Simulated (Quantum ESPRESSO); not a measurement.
```
CELL_PARAMETERS angstrom
      0.00000     4.16502     4.16502
      4.16502     0.00000     4.16502
      4.16502     4.16502     0.00000
ATOMIC_POSITIONS crystal
  Rb 0.25000 0.25000 0.25000
  Rb 0.75000 0.75000 0.75000
  Li 0.50000 0.50000 0.50000
  Ga 0.00000 0.00000 0.00000
  F  0.23380 0.23380 0.76620
  F  0.76620 0.76620 0.23380
  F  0.76620 0.23380 0.23380
  F  0.23380 0.76620 0.76620
  F  0.23380 0.76620 0.23380
  F  0.76620 0.23380 0.76620
```
The cell comes from the Materials Project (a computed structure). It is Rb2LiGaF6 in Fm-3m; whether this form has been observed was not checked. Stability against distortions was not tested.

A lattice sum over point charges, one formal value an element (Rb +1, Li +1, Ga +3, F -1), with no Sternheimer factor, costs far less than a self-consistent run. Taken along the main axis of each site's self-consistent tensor, it gives:

```json
[
 {"site": "F (atoms 5, 6, 7, 8, 9, 10)", "V along that axis, point charges (a.u.)": "0.104"}
]
```

Q: How do the values of a PBE PAW density (pw.x of a modified build of Quantum ESPRESSO, JTH datasets) with the all-electron reconstruction of Petrilli and co-workers compare?

A: 
```json
[
 {"site": "F", "Vzz, PAW (a.u.)": "1.087", "PAW over point charges": "10"}
]
```
  Cores are frozen. Against all-electron runs on small test molecules, this scheme's |Vzz| missed by −6 to +4 % (−29 % in KF) on F.
